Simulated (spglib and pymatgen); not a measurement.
## HoClO in P4/nmm

```cif
data_Cl2Ho2O2
_chemical_formula_sum 'Ho2 Cl2 O2'
_space_group_name_H-M_alt 'P4/nmm :1'
_space_group_IT_number 129
_space_group_name_Hall 'P 4ab 2ab -1ab'
_cell_length_a 3.85102
_cell_length_b 3.85102
_cell_length_c 6.69220
_cell_angle_alpha 90.000
_cell_angle_beta 90.000
_cell_angle_gamma 90.000
loop_
_space_group_symop_operation_xyz
  'x, y, z'
  '-y+1/2, x+1/2, z'
  '-x, -y, z'
  'y+1/2, -x+1/2, z'
  'x+1/2, -y+1/2, -z'
  '-y, -x, -z'
  '-x+1/2, y+1/2, -z'
  'y, x, -z'
  '-x+1/2, -y+1/2, -z'
  'y, -x, -z'
  'x+1/2, y+1/2, -z'
  '-y, x, -z'
  '-x, y, z'
  'y+1/2, x+1/2, z'
  'x, -y, z'
  '-y+1/2, -x+1/2, z'
loop_
_atom_site_label
_atom_site_type_symbol
_atom_site_symmetry_multiplicity
_atom_site_Wyckoff_symbol
_atom_site_fract_x
_atom_site_fract_y
_atom_site_fract_z
_atom_site_occupancy
Ho1 Ho 2 c 0.50000 0.00000 0.16601 1
Cl1 Cl 2 c 0.00000 0.50000 0.36945 1
O1 O 2 a 0.00000 0.00000 0.00000 1
```

Task: Describe the stacking of atomic layers parallel to (001) and the surface mesh of an ideal cut.

Result: Surface mesh 3.851 Å × 3.851 Å, angle 90.0°, area 14.83 Å². The stacking repeats (up to a lateral shift) every 6.692 Å. Layers (atoms within 0.1 Å grouped), per mesh:

| layer | height (Å) | atoms | gap to next (Å) |
|---|---|---|---|
| 1 | 0.00 | Cl | 1.36 |
| 2 | 1.36 | Ho | 1.11 |
| 3 | 2.47 | O2 | 1.11 |
| 4 | 3.58 | Ho | 1.36 |
| 5 | 4.94 | Cl | 1.75 |

The structure is the DFT-relaxed one (GGA, GGA+U or r2SCAN) of Materials Project entry mp-29731. By spglib and pymatgen, symprec 0.01 Å.
